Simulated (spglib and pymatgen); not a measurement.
Space group Cmcm (No. 63); a = 4.2113 Å, b = 16.5361 Å, c = 4.0277 Å, α = β = γ = 90.00°

| atom | site | symmetry | x | y | z |
|---|---|---|---|---|---|
| Ho | 4c | m2m | 0.0000 | 0.0951 | 0.2500 |
| Sn | 4c | m2m | 0.0000 | 0.7421 | 0.2500 |
| Ge | 4c | m2m | 0.0000 | 0.4491 | 0.2500 |

Q: How many optical modes are there at Γ, of which symmetry, and which show in IR and Raman spectra?

A: Point group mmm, 6 atoms in the primitive cell, 18 modes. Γ = 3Ag + 3B1g + 3B3g + 3B1u + 3B2u + 3B3u. Acoustic: B1u + B2u + B3u. IR active: 2B1u + 2B2u + 2B3u. Raman active: 3Ag + 3B1g + 3B3g. Silent: none. (Labels as in phonopy's character tables, standard setting.)

Q: Can this crystal be polar, piezoelectric or chiral, and how many independent tensor components has it?

A: 
* **Point group**: mmm
* **Centre of inversion**: yes
* **Chiral (Sohncke) group**: no
* **Spontaneous polarisation**: forbidden
* **Dielectric tensor**: 3 independent; non-zero ε11, ε22, ε33
* **Piezoelectric tensor**: all zero
* **Elastic tensor**: 9 independent; non-zero C11, C12, C13, C22, C23, C33, C44, C55, C66

(Cartesian frame: a along x, b in the xy plane; Voigt indices.)

Coordinates from mp-1077485 of the Materials Project (computed, not measured). By spglib and pymatgen, symprec 0.01 Å.
